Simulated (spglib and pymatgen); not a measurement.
# Fe(BW)₂ structure problem

This cell was written in a non-standard basis with a shifted origin.

```xyz
10
Lattice="0.0000 5.6906 -3.2339 0.0000 0.0000 3.2339 5.6906 -5.6906 3.2339" Properties=species:S:1:pos:R:3 pbc="T T T"
B      4.3615    -0.1777     1.4707
B      0.1981     2.6676     1.4707
B      3.0434     1.1403     1.4707
B      1.5162     3.9857    -1.7632
Fe     0.8571     0.4813     1.4707
Fe     3.7024    -2.3640     1.4707
W      2.6900    -0.5311     3.0877
W      1.8695     2.3142    -0.1463
W      4.7148    -4.1969     3.0877
W      5.5353    -1.3516     3.0877
```

**Question.** What is the symmetry of this crystal? Give space group, standard cell and sites.

**Answer.** Tetragonal, point group 4/mmm, Pearson symbol tP10; the primitive cell holds 10 atoms. Sites, in one of the equivalent choices of origin:

Space group P4/mbm (No. 127); a = 5.6906 Å, b = 5.6906 Å, c = 3.2339 Å, α = 90.00°, β = 90.00°, γ = 90.00°

```tsv
atom	site	symmetry	x	y	z
Fe	2a	4/m..	0.0000	0.0000	0.0000
B	4g	m.2m	0.3842	0.1158	0.0000
W	4h	m.2m	0.1779	0.3221	0.5000
```

The structure is the DFT-relaxed one (GGA, GGA+U or r2SCAN) of Materials Project entry mp-613327. (spglib and pymatgen; tolerance 0.01 Å.)
